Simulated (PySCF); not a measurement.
Gas-phase reaction: 2 AlH + H2 + Cl2 → 2 AlH2Cl

Method: PySCF energies (xtb for GFN2) plus ideal-gas RRHO corrections (1 bar). † marks an energy on the PBE0/def2-TZVP geometry and frequencies; other levels use their own. CCSD(T) freezes the core. All species are closed-shell singlets. B3LYP is the form with VWN-RPA correlation. AlH2Cl: computed as isolated molecules; such fragments, hydroxides, amides, oligomers or adducts are transient or little studied in the gas. CCSD(T) isn't extrapolated to the basis-set limit; its ΔH°(298 K) is -744.7 kJ in def2-SVP and -729.5 kJ in def2-TZVPP. The harmonic model lacks anharmonicity and excited electronic states, which grow with temperature; levels with a mode under 35 cm⁻¹ are left out.

```
level               ΔE electronic, kJ  ΔH°(298 K), kJ  ΔS°(298 K), J/K  ΔG°(2500 K), kJ
------------------  -----------------  --------------  ---------------  ---------------
B3LYP/def2-TZVP†                 -726            -712             -222             -159
CCSD(T)/def2-SVP†                -759            -745             -222             -192
GFN2-xTB                        -1011            -994             -224             -438
PBE/def2-SVP                     -754            -739             -224             -183
PBE/def2-TZVP†                   -719            -704             -222             -152
PBE0/def2-SVP†                   -788            -774             -222             -221
r2SCAN/def2-TZVP†                -794            -779             -222             -227
ωB97X-V/def2-TZVP†               -777            -762             -222             -210
```
ΔH° is lowest at GFN2-xTB and highest at PBE/def2-TZVP†. No reference value is set beside these.
